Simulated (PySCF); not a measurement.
Gas-phase reaction: SnH₃Cl + 2 Cl → SnHCl₃ + H₂

Energies from PySCF (xtb for GFN2), thermal terms from the rigid-rotor harmonic-oscillator model, ideal gas at 1 bar. † marks an energy on the PBE0/def2-TZVP geometry and frequencies; other levels use their own. MP2 freezes the core. Open shells (unrestricted): Cl (multiplicity 2); the rest are closed-shell singlets. GFN2 has no spin-polarisation term. Spin-orbit splitting is ignored; it lowers the true energy and changes the entropy of Cl. Sn: scalar-relativistic def2 core potential, no spin-orbit coupling. SnH₃Cl, SnHCl₃: computed as isolated molecules; such fragments, hydroxides, amides, oligomers or adducts are transient or little studied in the gas. MP2 isn't extrapolated to the basis-set limit.

MP2/def2-TZVPP† gives ΔH°(298 K) = -588 kJ.

Task: What do GFN2-xTB, ωB97M-V/def2-TZVP†, PBE/def2-SVP give?

Result: GFN2-xTB: -520 kJ; ωB97M-V/def2-TZVP†: -575 kJ; PBE/def2-SVP: -572 kJ. For scale, ΔH°(298 K) is -588 kJ at this level, -575 kJ at ωB97M-V/def2-TZVP†, and runs from -648 to -409 kJ over the 18 levels computed.
